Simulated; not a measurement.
Molecule: NaH, charge 0, multiplicity 1. 
Structure (B3LYP-D3(BJ)/def2-TZVP minimum search):
```xyz
2

Na     0.0000     0.0000    -0.1568
H      0.0000     0.0000     1.7252
```
Charge 0, spin multiplicity 1.

Basis-set convergence of Hartree-Fock and CCSD(T) correlation energies (hartree) with the program. Correlated levels leave the core frozen unless marked. No spin-orbit coupling. Non-relativistic.

| basis | functions | E(HF) | E(corr, CCSD(T)) |
|---|---|---|---|
| def2-SVPD | 26 | -162.32510 | -0.03380 |
| def2-TZVPPD | 52 | -162.38583 | -0.03638 |
| def2-QZVPPD | 91 | -162.39286 | -0.03740 |

Extrapolating the two largest sets (X = 3 and 4) as X^-3: E(corr) = (64·(-0.03740) - 27·(-0.03638))/37 = -0.0381 Eh, an estimate of the basis-set limit. The largest set recovers 98.0 % of it, the smallest 88.6 %.
